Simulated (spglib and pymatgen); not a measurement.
Total pair distribution g(r) of the ideal crystal, all pairs weighted alike, broadened by a Gaussian of σ = 0.08 Å:

(r (Å), g(r)): (1.8, 0.00); (1.9, 0.06); (2.0, 0.83); (2.1, 2.62); (2.2, 1.81); (2.3, 0.27); (2.4, 0.01); (2.5, 0.00); (2.6, 0.08); (2.7, 0.81); (2.8, 2.09); (2.9, 1.71); (3.0, 0.66); (3.1, 0.12); (3.2, 0.18); (3.3, 0.99); (3.4, 1.80); (3.5, 2.01); (3.6, 2.59); (3.7, 2.34); (3.8, 1.57); (3.9, 0.97); (4.0, 0.78); (4.1, 0.83); (4.2, 0.81); (4.3, 1.16); (4.4, 1.12); (4.5, 0.55); (4.6, 0.30); (4.7, 0.56); (4.8, 0.86); (4.9, 0.93); (5.0, 0.88); (5.1, 0.98); (5.2, 0.98); (5.3, 0.94); (5.4, 1.22); (5.5, 1.05); (5.6, 0.52); (5.7, 0.43); (5.8, 0.73); (5.9, 0.81); (6.0, 0.73)

**Question.** To which candidate does the pair distribution belong?
A. CsDySiS4, P2₁2₁2₁ (No. 19), a = 6.4061 Å, b = 6.7458 Å, c = 18.0443 Å, α = β = γ = 90.00°
B. Dy3CuSiS7, P6₃ (No. 173), a = b = 9.8871 Å, c = 5.7032 Å, α = β = 90.00°, γ = 120.00°
C. CsCeSiS4, Pnma (No. 62), a = 18.0056 Å, b = 6.7233 Å, c = 6.5372 Å, α = β = γ = 90.00°

**Answer.** A, CsDySiS4, P2₁2₁2₁ (No. 19), a = 6.4061 Å, b = 6.7458 Å, c = 18.0443 Å, α = β = γ = 90.00°

Other candidates: Dy3CuSiS7, DFT-relaxed, Materials Project mp-557998; CsCeSiS4, DFT-relaxed, Materials Project mp-1194418.

The structure is the DFT-relaxed one (GGA, GGA+U or r2SCAN) of Materials Project entry mp-1193064. (spglib and pymatgen; tolerance 0.01 Å.)
